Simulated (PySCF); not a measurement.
Gas-phase reaction: 3 ZrOCl2 + 6 Cl = 3 ZrCl4 + O3

Method: PySCF energies (xtb for GFN2) plus ideal-gas RRHO corrections (1 bar). † marks an energy on the PBE0/def2-TZVP geometry and frequencies; other levels use their own. Open shells (unrestricted): Cl (multiplicity 2); the rest are closed-shell singlets. GFN2 has no spin-polarisation term. Spin-orbit splitting is ignored; it lowers the true energy and changes the entropy of Cl. Zr: scalar-relativistic def2 core potential, no spin-orbit coupling. ZrOCl2: computed as isolated molecules; such fragments, hydroxides, amides, oligomers or adducts are transient or little studied in the gas. Strong static correlation: O3.

```
level               ΔH°(298 K), kJ
------------------  --------------
GFN2-xTB                     -1734
PBE0/def2-SVP†                   …
r2SCAN/def2-TZVP†                …
LDA/def2-TZVP†               -1752
ωB97X-V/def2-TZVP†           -1353
```

### Question
Fill in the missing entries.

### Answer

- PBE0/def2-SVP†, ΔH°(298 K), kJ: -1392
- r2SCAN/def2-TZVP†, ΔH°(298 K), kJ: -1428
